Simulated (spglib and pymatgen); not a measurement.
```xyz
8
Lattice="4.7651 0.0000 0.0000 0.0000 4.8209 0.0000 0.0000 0.0000 9.4605" Properties=species:S:1:pos:R:3 pbc="T T T"
Pr     0.0000     0.0000     2.3767
Pr     0.0000     0.0000     7.0839
Tl     0.0000     2.4105     0.0000
Tl     2.3826     0.0000     4.7303
Tl     2.3826     0.0000     0.0000
In     2.3826     2.4105     2.4045
In     2.3826     2.4105     7.0561
In     0.0000     2.4105     4.7303
```

Q: What is the symmetry of this crystal? Give space group, standard cell and sites.

A: Orthorhombic, point group mmm, Pearson symbol oP8; the primitive cell holds 8 atoms. Sites, in one of the equivalent choices of origin:

Space group Pmmm (No. 47); a = 4.765 Å, b = 4.821 Å, c = 9.461 Å, α = β = γ = 90.00°

```csv
atom,site,symmetry,x,y,z
Pr,2q,mm2,0.0000,0.0000,0.2512
Tl,1e,mmm,0.0000,0.5000,0.0000
Tl,1d,mmm,0.5000,0.0000,0.5000
Tl,1b,mmm,0.5000,0.0000,0.0000
In,2t,mm2,0.5000,0.5000,0.2542
In,1g,mmm,0.0000,0.5000,0.5000
```

Coordinates from mp-1219932 of the Materials Project (computed, not measured). Analysis: spglib and pymatgen, 0.01 Å.
